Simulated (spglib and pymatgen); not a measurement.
## Pb: one structure

An unreduced description of a crystal follows.

```
CELL_PARAMETERS angstrom
     -2.11546     0.00000     6.09522
     -3.03860    -1.75032     0.00000
      5.15407    -1.75032    -6.09522
ATOMIC_POSITIONS crystal
  Pb 0.36516 0.56329 0.01702
  Pb 0.09556 0.38031 0.20000
```

**Question.** Determine the space group and list the independent atoms.

**Answer.** Monoclinic, point group 2/m, Pearson symbol mS4; the primitive cell holds 2 atoms. Sites, in one of the equivalent choices of origin:

Space group C2/m (No. 12); a = 6.077 Å, b = 3.501 Å, c = 6.452 Å, α = 90.00°, β = 109.14°, γ = 90.00°

```csv
atom,site,symmetry,x,y,z
Pb,4i,m,0.0915,0.0000,0.2737
```

The structure is the DFT-relaxed one (GGA, GGA+U or r2SCAN) of Materials Project entry mp-1057273. Worked out with spglib and pymatgen to 0.01 Å.
